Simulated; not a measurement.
# Relaxing random alloy of the zinc-blende GaP-GaAs line, x = 0.625 (64 atoms), part 2 of 3

How does random alloy of the zinc-blende GaP-GaAs line, x = 0.625 (64 atoms) relax, and what do bonds, charges and levels look like afterwards?

Kohn-Sham DFT, PBE, PAW (set soft_2), plane waves.

The cell: 32 Ga, 20 As and 12 P. The host structure and its lattice constant were typed by rule, without a check against the phase diagram. Only the Γ point is sampled in the main run, in a cell whose shortest periodic width is 11 Å.

So far. Step 3 (Cell and atoms relaxed): The relaxation changed the energy by -15.1 meV/atom, and atoms moved by 0.062 Å r.m.s., 0.13 Å at most.

## Step 5: Single point at the relaxed geometry

The electronic structure is read at the final geometry, in a run of its own.

input.yaml

```yaml
crystal:
  lattice:
    - [11.31993, 0.00025, 0.00079]
    - [0.00025, 11.31471, 0.00014]
    - [0.00079, 0.00014, 11.31679]
  atoms:
    - { symbol: Ga, position: [0.00041, 0.99922, 0.99937] }
    - { symbol: As, position: [0.12633, 0.12278, 0.12614] }
    - { symbol: Ga, position: [0.99746, 0.24575, 0.25422] }
    - { symbol: As, position: [0.12548, 0.37459, 0.37518] }
    [... 54 atom lines left out ...]
    - { symbol: Ga, position: [0.49882, 0.75045, 0.75104] }
    - { symbol: P, position: [0.62063, 0.87583, 0.87416] }
    - { symbol: Ga, position: [0.74588, 0.50206, 0.74756] }
    - { symbol: As, position: [0.87397, 0.62581, 0.87529] }
    - { symbol: Ga, position: [0.74536, 0.74669, 0.50293] }
    - { symbol: As, position: [0.87281, 0.87589, 0.62432] }
kpoints:
  mp_grid: { grid: [1, 1, 1] }
hamiltonian:
  xc: pbe
scf:
  occupations: { method: fermi_dirac, width: 0.025 }
output:
  forces: true
  stress: true
  populations: true
  dos:
    method: { smearing: { sigma: 0.08 } }
    de: 0.05
    projected: { site_lists: { As: [As], Ga: [Ga], P: [P] } }
  eigenvalues: true
  write_density: true
  write_potential: true
  volumetric_format: npy
```

Run with:

```sh
$ dft run input.yaml --threads 4 --pin off --max-ram 8192MiB --backend cpu --events-out ev --progress --plain --runs-dir out
```

Numbers of over 12 decimals in the logs are rounded to 6 here.

What it wrote:

```text
[...]
Crystal: 64 atoms, lattice volume = 1449.474 Å³
Basis set: ecut = 420 eV, 28353 PW (Γ), exchange–correlation on 160×160×160 points (8 copies of the dense FFT grid, shifted against one another)
Bands: 466, of which v1, the nominal top of the filled ones, is band 388 counted from 1 (387 counted from 0)
Symmetry: 1 space group operations
[...]
k-points: 1
[...]
SCF iter   1: F=—  HF=-227265.820947 eV  |F-HF|=—  |Δ(HF+E_count)|=         —  Δρ=1.90e-3  dr2=3.47e-2  ethr=1.77e-3  ⟨swp⟩=7.0  Hψ=1834  notcnv=0  defer=9
[...]
SCF iter   9: F=-227265.773422 eV  HF=-227265.773422 eV  |F-HF|=1.04e-8  |Δ(HF+E_count)|=   2.44e-9  Δρ=8.13e-7  dr2=9.63e-9  ethr=1.29e-11  ⟨swp⟩=20.0  Hψ=4557  notcnv=0
SCF 1 converged in 9 iterations: F = -227265.773422 eV  dr2 = 9.63e-9
[...]
SCF converged after 9 iterations
Free energy (F): -227265.773422 eV
[...]
Internal energy: -227265.773412 eV  (E = F + TS)
E sigma→0 (E₀):  -227265.773417 eV
Entropy (-TS):   -0.000010 eV (-0.000 meV/atom)
Fermi energy:    7.641823 eV
[...]
--- Forces (eV/Å), atoms counted from 1 ---
  atom   1  Ga    -0.00067526    -0.00177000     0.01162175
  atom   2  As     0.00880304    -0.00695383    -0.00480047
  atom   3  Ga    -0.00118354     0.00576603     0.00193716
  atom   4  As     0.00342118     0.00243400     0.00462995
  atom   5  Ga    -0.00317953     0.00258369     0.00017194
  atom   6  As     0.00291883    -0.00772835    -0.00398063
  atom   7  Ga     0.00406521     0.00930110     0.00496393
  atom   8  As    -0.00175313    -0.00396338    -0.00512626
  atom   9  Ga    -0.00591688    -0.00314294    -0.00268018
  atom  10  As     0.00556702    -0.00104594    -0.00044553
  atom  11  Ga    -0.00734871    -0.00226423     0.00031571
  atom  12  As     0.00746653    -0.00320719    -0.00000658
  atom  13  Ga     0.00529539    -0.00211259    -0.00117872
  atom  14  P     -0.00238732    -0.00558867     0.00150775
[...]
atom  63  Ga     0.00406198     0.00514964     0.00656157
  atom  64  As    -0.00044931     0.00380609     0.00003339
  max |Σ_I F_I| component: 8.72e-7 eV/Å
--- Stress (GPa, compression-positive) ---
       -0.023260      -0.004207      -0.003428
       -0.004207      -0.001395      -0.001876
       -0.003428      -0.001876      -0.005599
  P = ⅓ Tr σ = -0.0101 GPa (-0.101 kbar)
--- Band table (eV) ---
[...]
--- Löwdin populations: 64 sites ---
  site symbol       q [e]
     0     Ga     12.9262
     1     As     15.0453
     2     Ga     12.9178
[...]
63     As     15.0462
  spilling = 0.001734 (of n_electrons = 776.000000)
```

The job ended after 1.8 min (4 threads of Intel Xeon at 2.50GHz (Skylake/Cascade Lake), shared host; peak memory 2.2 GiB; 3.3 min of CPU time).

Numbers from this run:

- free energy: -227265.7734 eV
- free energy per atom: -3551.0277 eV/atom
- SCF cycles: 9
- pressure: -0.01008 GPa
- r.m.s. force component: 0.0049 eV/Å
- longest force: 0.0152 eV/Å
- Fermi energy: 7.642 eV
- gap (highest filled to lowest empty level): 0.608 eV
- spilling of the projection: 0.001734

Löwdin charges by element (they lack the spilled electrons, 0.021 e an atom on average):

```
element  coordination  atoms  mean charge (e)  spread    least     most
     As           all     20          -0.0452  0.0011  -0.0472  -0.0429
     Ga           all     32           0.0819  0.0042   0.0738   0.0913
      P           all     12          -0.0309  0.0013  -0.0326  -0.0284
```

States in the cell by windows of 1 eV, zero at the Fermi level; the larger projections on atomic orbitals stand beside the total:

```csv
from (eV),to (eV),total,Ga p,As p,P p,Ga s,As s,Ga d
-18,-16,0.0,0.0,0.0,0.0,0.0,0.0,0.0
-16,-15,178.4,0.3,0.3,0.3,0.1,0.9,176.0
-15,-14,141.6,0.0,0.3,0.1,0.0,0.1,141.0
-14,-13,0.0,0.0,0.0,0.0,0.0,0.0,0.0
-13,-12,2.0,0.0,0.0,0.0,0.8,0.8,0.0
-12,-11,32.6,6.8,0.7,0.4,5.8,14.1,0.8
-11,-10,27.8,6.8,0.2,0.1,2.0,9.4,0.9
-10,-9,1.6,0.5,0.0,0.0,0.0,0.2,0.1
-9,-8,0.0,0.0,0.0,0.0,0.0,0.0,0.0
-8,-7,2.8,0.0,0.6,0.7,1.5,0.0,0.0
-7,-6,23.2,1.6,6.0,4.0,11.2,0.2,0.0
-6,-5,23.9,2.3,5.9,3.9,8.7,1.7,0.1
-5,-4,12.0,0.4,2.8,2.5,3.9,1.4,0.1
-4,-3,48.6,17.8,17.3,11.4,1.2,0.2,0.2
-3,-2,20.5,6.5,7.2,6.6,0.0,0.0,0.1
-2,-1,54.9,14.7,26.9,12.6,0.0,0.0,0.3
-1,0,6.0,0.7,3.6,1.5,0.0,0.0,0.1
0,1,10.0,1.9,0.5,0.4,4.1,1.7,0.0
1,2,24.0,9.0,3.3,2.1,5.2,1.2,0.1
2,3,32.6,10.5,5.2,3.2,6.5,2.5,0.0
3,4,11.8,6.1,1.4,1.3,1.2,0.3,0.0
4,5,42.8,16.8,8.4,5.6,4.2,0.2,0.1
```

The stored curve holds about 576 of the 776 electrons; the rest, give or take the few that broadening carries across the Fermi level, lie in deeper levels below its range.

The levels nearest the highest filled one (over half full), pooled over k-points and spins:

```
level less the highest filled one (eV)  occupation
                                -0.980           2
                                -0.976           2
                                 -0.94           2
                               -0.0176           2
                               -0.0087           2
                                     0           2
                                 0.608           0
                                  1.05           0
                                  1.05           0
                                  1.06           0
                                  1.07           0
                                  1.50           0
```

Valence density in the ac plane at fractional y = 0.122, with atoms of As and P within 0.2 Å of it. It is the smooth field of the valence electrons, not physical close to the nuclei.

Ten steps, logarithmic in the rise over the least value, from '_' (0 e/Å³) to '@' (24 e/Å³), each cell a mean:
```
__________________..............__________________....::::......
__________________..::::::::::..________________....--++**==::..
________________..::::....::::..________________..::++@@@@##--..
________________....::::..::::..________________..::==%%%%**--..
__________________..::::::::::..________________....::----::....
____________________..........____________________............__
__......::......__________________..............________________
....--++++==::..________________....::::::::::..________________
..::++%%@@##==..________________..::::....::::..________________
..::==##@@**--..________________..::::::::::::..________________
__..::--==--::..________________....::::::::....________________
____..........______________________..........__________________
__________________......::......__________________..............
__________________..--++**==::..________________....::::::::::..
________________..::++%%@@##--..________________..::::....::::..
________________..::==##%%**--..________________..::::::..::::..
__________________..::----::....________________....::::::::....
____________________..........____________________............__
__......::......__________________..............________________
....--++**==::..________________....::::::::::..________________
..::++%%@@##==..________________..::::....::::..________________
..::==##%%**--..________________..::::::..::::..________________
__..::----::::..__________________..::::::::....________________
____..........______________________..........__________________
```
Columns run along a (11.3 Å), rows up along c (11.3 Å). Atoms in or near the plane, at fractional coordinates: As at (0.13, 0.13), As at (0.38, 0.38), As at (0.13, 0.62), P at (0.38, 0.87), P at (0.62, 0.12), P at (0.87, 0.38), P at (0.62, 0.63), As at (0.87, 0.88).

Electrostatic potential energy in the ac plane at fractional y = 0.122, with atoms of As and P within 0.2 Å of it. With pseudopotentials it is smooth inside the atoms' cores, unlike the true potential.

Ten even steps from '_' (-43 eV) to '@' (11 eV), each cell a mean:
```
@@@@@@@@@@@@@@@@@@@@@@%%%%%%@@@@@@@@@@@@@@@@@@@@@@@@%%%%%%%%@@@@
@@@@@@@@@@@@@@@@@@@@##--::==##@@@@@@@@@@@@@@@@@@@@%%**####**##@@
@@@@@@@@@@@@@@@@@@%%--______++%%@@@@@@@@@@@@@@@@@@####@@@@%%**%%
@@@@@@@@@@@@@@@@@@%%==____..**%%@@@@@@@@@@@@@@@@@@##**@@@@##**@@
@@@@@@@@@@@@@@@@@@@@%%**++**%%@@@@@@@@@@@@@@@@@@@@@@##****##%%@@
@@@@@@@@@@@@@@@@@@@@@@@@@@@@@@@@@@@@@@@@@@@@@@@@@@@@@@@@@@@@@@@@
@@@@@@%%%%%%@@@@@@@@@@@@@@@@@@@@@@@@@@%%%%%%@@@@@@@@@@@@@@@@@@@@
@@%%##**##**##@@@@@@@@@@@@@@@@@@@@%%**::::==%%@@@@@@@@@@@@@@@@@@
@@##**@@@@@@**%%@@@@@@@@@@@@@@@@@@##::______++@@@@@@@@@@@@@@@@@@
@@%%**%%@@%%**%%@@@@@@@@@@@@@@@@@@%%--____..**@@@@@@@@@@@@@@@@@@
@@@@##****##%%@@@@@@@@@@@@@@@@@@@@@@%%**++##%%@@@@@@@@@@@@@@@@@@
@@@@@@@@@@@@@@@@@@@@@@@@@@@@@@@@@@@@@@@@@@@@@@@@@@@@@@@@@@@@@@@@
@@@@@@@@@@@@@@@@@@@@@@%%%%%%@@@@@@@@@@@@@@@@@@@@@@@@@@%%%%%%@@@@
@@@@@@@@@@@@@@@@@@%%**####**##@@@@@@@@@@@@@@@@@@@@%%**::::==##@@
@@@@@@@@@@@@@@@@@@####@@@@@@**%%@@@@@@@@@@@@@@@@@@##::______++@@
@@@@@@@@@@@@@@@@@@%%**%%@@%%**%%@@@@@@@@@@@@@@@@@@%%--____..**@@
@@@@@@@@@@@@@@@@@@@@##****##%%@@@@@@@@@@@@@@@@@@@@@@%%**++##%%@@
@@@@@@@@@@@@@@@@@@@@@@@@@@@@@@@@@@@@@@@@@@@@@@@@@@@@@@@@@@@@@@@@
@@@@@@%%%%%%@@@@@@@@@@@@@@@@@@@@@@@@@@%%%%@@@@@@@@@@@@@@@@@@@@@@
@@%%**####**##@@@@@@@@@@@@@@@@@@@@%%**--::==%%@@@@@@@@@@@@@@@@@@
@@####@@@@%%**%%@@@@@@@@@@@@@@@@@@%%::______++@@@@@@@@@@@@@@@@@@
@@%%**%%@@##**%%@@@@@@@@@@@@@@@@@@%%--____..**@@@@@@@@@@@@@@@@@@
@@@@##****##%%@@@@@@@@@@@@@@@@@@@@@@%%**++##%%@@@@@@@@@@@@@@@@@@
@@@@@@@@@@@@@@@@@@@@@@@@@@@@@@@@@@@@@@@@@@@@@@@@@@@@@@@@@@@@@@@@
```
Columns run along a (11.3 Å; values clipped at the 3rd and 97th percentile), rows up along c (11.3 Å). Atoms in or near the plane, at fractional coordinates: As at (0.13, 0.13), As at (0.38, 0.38), As at (0.13, 0.62), P at (0.38, 0.87), P at (0.62, 0.12), P at (0.87, 0.38), P at (0.62, 0.63), As at (0.87, 0.88).

Mean Löwdin charges: As -0.05, Ga +0.08, P -0.03 e. Charges this small depend on the projection, at times even in sign.

A closer look about Ga43, picked at random: 8 atoms, nearest first, numbered in the order of the input, with positions taken from that point.

```
atom      x      y      z  distance (Å)  bonds  Löwdin charge (e)
Ga43   0.00   0.00   0.00          0.00      4               0.08
 P42   1.42  -1.39  -1.37          2.41      4              -0.03
 P16  -1.36   1.46  -1.36          2.41      4              -0.03
 P14  -1.35  -1.40   1.43          2.42      4              -0.03
As44   1.41   1.45   1.43          2.47      4              -0.05
Ga41   0.03  -2.79  -2.72          3.90      4               0.07
Ga13  -2.72  -2.80   0.04          3.90      4               0.08
Ga15  -2.75   0.09  -2.77          3.90      4               0.08
```

The column of bonds counts only the pairs Ga-As within 2.88 Å, Ga-P within 2.83 Å; other neighbours, such as metal atoms beside each other in a compound, aren't counted, and periodic images can show an atom twice.

## Step 6: K-mesh 2×2×2

A denser mesh tests the sampling of the Brillouin zone.

Edit input.yaml of step 5 so:

```diff
@@ -8,3 +8,3 @@
 kpoints:
-  mp_grid: { grid: [1, 1, 1] }
+  mp_grid: { grid: [2, 2, 2] }
 hamiltonian:
@@ -22,4 +22 @@
   eigenvalues: true
-  write_density: true
-  write_potential: true
-  volumetric_format: npy
```

What it wrote:

```text
[...]
Crystal: 64 atoms, lattice volume = 1449.474 Å³
Basis set: ecut = 420 eV, 28353 PW (Γ), exchange–correlation on 160×160×160 points (8 copies of the dense FFT grid, shifted against one another)
Bands: 466, of which v1, the nominal top of the filled ones, is band 388 counted from 1 (387 counted from 0)
Symmetry: 1 space group operations
[...]
k-points: 8
[...]
SCF iter   1: F=—  HF=-227271.381772 eV  |F-HF|=—  |Δ(HF+E_count)|=         —  Δρ=1.60e-3  dr2=6.50e-2  ethr=1.77e-3  ⟨swp⟩=6.5  Hψ=14241  notcnv=0  defer=156
[...]
SCF iter   8: F=—  HF=-227271.327259 eV  |F-HF|=—  |Δ(HF+E_count)|=   1.16e-6  Δρ=1.79e-6  dr2=5.00e-8  ethr=1.29e-11  ⟨swp⟩=12.6  Hψ=21956  notcnv=0
SCF iter   9: F=-227271.327259 eV  HF=-227271.327259 eV  |F-HF|=8.91e-9  |Δ(HF+E_count)|=   1.10e-8  Δρ=6.44e-7  dr2=5.09e-9  ethr=6.44e-12  ⟨swp⟩=4.0  Hψ=12815  notcnv=0
SCF 1 converged in 9 iterations: F = -227271.327259 eV  dr2 = 5.09e-9
[...]
SCF converged after 9 iterations
Free energy (F): -227271.327259 eV
[...]
Internal energy: -227271.327258 eV  (E = F + TS)
E sigma→0 (E₀):  -227271.327259 eV
Entropy (-TS):   -0.000001 eV (-0.000 meV/atom)
Fermi energy:    7.598912 eV
[...]
Σ components = -227271.327259   (vs F -227271.327259, Δ=0.00e0)
--- Forces (eV/Å), atoms counted from 1 ---
  atom   1  Ga     0.00000274    -0.00158056     0.00571372
  atom   2  As    -0.00002046     0.00505994    -0.00705471
  atom   3  Ga    -0.01474432    -0.01211709     0.01827995
  atom   4  As    -0.00211506     0.00357342     0.00322624
[...]
atom  64  As     0.00479096     0.00219197     0.00509295
  max |Σ_I F_I| component: 1.57e-6 eV/Å
--- Stress (GPa, compression-positive) ---
       -0.221081      -0.003979      -0.004183
       -0.003979      -0.196171      -0.002111
       -0.004183      -0.002111      -0.206617
  P = ⅓ Tr σ = -0.2080 GPa (-2.080 kbar)
--- Band table (eV; the first three rows and the last of 8) ---
[...]
--- Löwdin populations: 64 sites ---
  site symbol       q [e]
     0     Ga     12.9498
     1     As     15.0198
     2     Ga     12.9413
[...]
63     As     15.0202
  spilling = 0.001798 (of n_electrons = 776.000000)
```

The job ended after 12 min (4 threads; peak memory 6.1 GiB; 28 min of CPU time).

The program notes that it cut back its work space to fit the memory limit.

Geometry and reference: those of the single point at the relaxed geometry.

Forces differ from those of the single point at the relaxed geometry by 11 meV/Å r.m.s.; the energy by -87 meV/atom, the pressure by -0.20 GPa and the gap by +0.015 eV. It took 12 min and 9 cycles; the reference's time can't be set against it, since the two runs asked for unlike analyses.

[end of part 2 of 3]

[Logs are printed without paths, hosts, clocks, repeated set-up lines and the standing remarks that a program may print on its own settings, such as how far it seeks lower states.]

[Hosts, paths, dates, database ids (printed as entryN), source tags and the programs' standing remarks are cut or masked in the printed files.]
